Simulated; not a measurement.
Cs3Sr2PbBr9 (perovskite [001] superlattice) (P4/mmm), computed twice by G0W0.

The structure was built from a prototype and need not be the compound's stable phase.

```cif
data_structure
_symmetry_space_group_name_H-M 'P 1'
_symmetry_Int_Tables_number 1
_cell_length_a 5.8890
_cell_length_b 5.8890
_cell_length_c 17.6865
_cell_angle_alpha 90.000
_cell_angle_beta 90.000
_cell_angle_gamma 90.000
_cell_volume 613.36
loop_
_atom_site_label
_atom_site_type_symbol
_atom_site_fract_x
_atom_site_fract_y
_atom_site_fract_z
_atom_site_occupancy
Cs1 Cs 0.00000 0.00000 0.08386 1
Br2 Br 0.50000 0.50000 0.08280 1
Pb3 Pb 0.50000 0.50000 0.24915 1
Br4 Br 0.50000 0.00000 0.24915 1
Br5 Br 0.00000 0.50000 0.24915 1
Cs6 Cs 0.00000 0.00000 0.41445 1
Br7 Br 0.50000 0.50000 0.41550 1
Sr8 Sr 0.50000 0.50000 0.58238 1
Br9 Br 0.50000 0.00000 0.58204 1
Br10 Br 0.00000 0.50000 0.58204 1
Cs11 Cs 0.00000 0.00000 0.74915 1
Br12 Br 0.50000 0.50000 0.74915 1
Sr13 Sr 0.50000 0.50000 0.91592 1
Br14 Br 0.50000 0.00000 0.91626 1
Br15 Br 0.00000 0.50000 0.91626 1
```

The structure was relaxed with PBEsol. The runs that relaxed it are not among those shown. Spin-orbit coupling is left out unless a run names it. PAW set soft_2, made with PBE.

The first (start PBEsol, 2×2×2 mesh, 1072 empty bands, screening to 84 eV; 4 threads of Arm Neoverse V2, shared host) gave, on its mesh: starting gap 2.07 eV, G0W0 gap 3.49 eV, RPA ε∞ (mean) 4.48, 17 min.

The second gave: starting gap 2.07 eV, G0W0 gap 3.30 eV, RPA ε∞ (mean) 4.58, 1.8 min.

Question: What was changed in the input? Choose among start, files, mesh, bands and cutoff, frequency model or another key.

Changed: empty bands from 1072 to 276 and screening cutoff (eV) from 84.0 to 34. The starting gap stayed, which rules out the functional and points to the GW step. Other changes could give like numbers; this is the one that was made.

Limits: not at the basis limit; no spin-orbit coupling; coarse k mesh.

[Paths, hosts, dates, memory and timing lines, banners, echoed tables and standing remarks are left out of the program output.]

[Logs are printed without paths, hosts, clocks, repeated set-up lines and the standing remarks that a program may print on its own settings, such as how far it seeks lower states.]

[Runs of the session that timed out or met a known fault of the program may be left out.]

[Cells called generated may have been cut or substituted from an entry of the Crystallography Open Database or the Materials Project.]

[Hosts, paths, dates, database ids (printed as entryN), source tags and the programs' standing remarks are cut or masked in the printed files.]
